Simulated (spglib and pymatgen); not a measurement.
# Ba2CrO4: one structure

Space group Pnma (No. 62); a = 7.6818 Å, b = 5.9195 Å, c = 10.5456 Å, α = β = γ = 90.00°

```json
[
 {"atom": "Ba", "site": "4c", "symmetry": ".m.", "x": "0.4939", "y": "0.2500", "z": "0.3055"},
 {"atom": "Ba", "site": "4c", "symmetry": ".m.", "x": "0.1498", "y": "0.2500", "z": "0.5755"},
 {"atom": "Cr", "site": "4c", "symmetry": ".m.", "x": "0.2197", "y": "0.2500", "z": "0.9214"},
 {"atom": "O", "site": "8d", "symmetry": "1", "x": "0.1912", "y": "0.5053", "z": "0.3512"},
 {"atom": "O", "site": "4c", "symmetry": ".m.", "x": "0.3126", "y": "0.2500", "z": "0.0777"},
 {"atom": "O", "site": "4c", "symmetry": ".m.", "x": "0.0086", "y": "0.7500", "z": "0.0810"}
]
```

### Question
Compute the powder pattern for Mo Kα radiation (λ = 0.71073 Å).

### Answer
Simulated powder pattern, Mo Kα, λ = 0.71073 Å (kinematic, ideal powder, no thermal factors, no anomalous dispersion; the 30 strongest lines at most, above 1 %, up to 2θ = 45°):

```
2θ (°)  d (Å)  I/Imax (%)          hkl
------  -----  ----------  -----------
11.64   3.504          64        (112)
12.66   3.222          27        (210)
12.77   3.196          23        (103)
13.15   3.105          34        (202)
13.24   3.081          77        (211)
13.50   3.022         100        (013)
13.79   2.960          76        (020)
14.85   2.749          18        (212)
15.75   2.593          21        (203)
16.42   2.488          30        (301)
16.70   2.447          12        (122)
17.79   2.298          11        (114)
17.82   2.294          12        (311)
17.87   2.289          15        (221)
18.84   2.172          24        (123)
19.10   2.142          31        (222)
20.13   2.034          16        (105)
20.61   1.987          11        (015)
21.00   1.950          23        (223)
21.51   1.905          18        (321)
22.77   1.800          17        (411)
22.81   1.797          11        (132)
23.37   1.754          36        (314)
23.69   1.731          16        (231)
23.84   1.721          21        (033)
24.48   1.676          18        (125)
27.79   1.480          15        (040)
30.65   1.344          16        (334)
34.33   1.204          13  (028)+(531)
34.78   1.189          11        (327)
```

Coordinates from mp-17520 of the Materials Project (computed, not measured). (spglib and pymatgen; tolerance 0.01 Å.)
